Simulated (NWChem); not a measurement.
Species: C2H5NOSi; SMILES [SiH2]1COC=N1

```xyz
10

C      0.9181     1.0532     0.0000
N      1.3356    -0.1496     0.0000
Si    -0.0814    -1.1934     0.0000
C     -1.2979     0.2988     0.0000
O     -0.3865     1.4423     0.0000
H      1.5684     1.9299     0.0000
H     -0.1763    -2.0535     1.2081
H     -0.1763    -2.0535    -1.2081
H     -1.9307     0.3900    -0.8876
H     -1.9307     0.3900     0.8876
```
Atoms are numbered in this order, from 1.

All runs: NWChem. Pople sets run with spherical d functions. Structure relaxed at the B3LYP/6-31G* (spherical d) level. Level: B3LYP/6-31G* with SMD (1 M gas to 1 M solution), gas-phase geometry. Reactions with the solvent are ignored.

For solvent water:

| Quantity | Value |
|---|---|
| cavity-dispersion-structure term (kcal/mol) | 3.1 |
| dipole in solution (D) | 2.56 |

Problem. How do the values read with solvent toluene instead?

Solution. The cavity-dispersion-structure term (kcal/mol) comes out as 0.1 and the dipole in solution (D) comes out as 2.30.
